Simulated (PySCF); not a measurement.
Gas-phase reaction: 5 SnH2 + 2 SH = 3 SnH4 + 2 SnS

Computed with PySCF (xtb for GFN2) and rigid-rotor harmonic-oscillator thermochemistry at 1 bar. † marks an energy on the PBE0/def2-TZVP geometry and frequencies; other levels use their own. CCSD(T) freezes the core. Open shells (unrestricted): SH (multiplicity 2); the rest are closed-shell singlets. GFN2 has no spin-polarisation term. Spin-orbit splitting is ignored; it lowers the true energy and changes the entropy of SH. B3LYP is the form with VWN-RPA correlation. Sn: scalar-relativistic def2 core potential, no spin-orbit coupling. SnH2: computed as isolated molecules; such fragments, hydroxides, amides, oligomers or adducts are transient or little studied in the gas. CCSD(T) isn't extrapolated to the basis-set limit. Warning, large T1 diagnostic: SnS (CCSD(T)/def2-TZVPP†).

```tsv
level	ΔH°(298 K), kJ
B3LYP/def2-TZVP†	-717
BLYP/def2-TZVP†	-704
CCSD(T)/def2-TZVPP†	___
GFN2-xTB	___
M06-2X/def2-TZVP†	-766
ωB97M-V/def2-TZVP†	-768
ωB97X-V/def2-TZVP†	___
```

Question: Fill in the missing entries.

Answer: 
- CCSD(T)/def2-TZVPP†, ΔH°(298 K), kJ: -792
- GFN2-xTB, ΔH°(298 K), kJ: -322
- ωB97X-V/def2-TZVP†, ΔH°(298 K), kJ: -777
